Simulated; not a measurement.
# Direct or indirect: Pb2SeS sheet (Pm)

```xyz
4
Lattice="4.3634 0.0000 0.0000 0.0000 4.3300 0.0000 0.0000 0.0000 29.4475" Properties=species:S:1:pos:R:3 pbc="T T T"
Pb   -0.0446    0.0000   10.8705
Pb    2.2662    2.1650    8.0826
Se    0.1432    0.0000    8.0574
S     2.3605    2.1650   10.7841
```

Method: PBE, independent particles, without spin-orbit coupling, line width 0.15 eV (Gaussian). The band structure gives a fundamental gap of 1.45 eV. The spectrum of vertical transitions near the edge:

```csv
E (eV),"absorbance (%), E ∥ x","absorbance (%), E ∥ y"
0.96,0.00,0.00
1.08,0.00,0.00
1.20,0.04,0.01
1.32,0.49,0.26
1.44,1.67,1.36
1.56,2.65,3.09
1.68,3.03,3.98
1.80,3.79,4.23
1.92,5.52,5.27
2.04,9.30,8.74
2.16,15.34,15.38
2.28,19.14,19.90
2.40,19.18,20.10
2.52,20.57,20.68
2.64,21.00,20.95
```

Q: Is the gap direct or indirect, and about where do vertical transitions set in?

A: Direct: the band path has its least direct gap at the fundamental one, 1.45 eV, and the curves rise from there. Lines are broadened by 0.15 eV, which spreads the edge.

Cells made by substitution are models, which may or may not match a known phase.

What the underlying runs cost (PBE, Pb2SeS, 4 atoms, k-mesh 6×6×1, cutoff 420 eV), all on 4 threads of AMD EPYC 9R45 (Zen 5), shared host:

| run | dense mesh | wall time |
| --- | --- | --- |
| cell relaxation | – | 12 s |
| SCF and bands | – | 6.4 s |
| SCF and optical response | 12×12×1 | 58 s |

[Logs are printed without paths, hosts, clocks, repeated set-up lines and the standing remarks that a program may print on its own settings, such as how far it seeks lower states.]
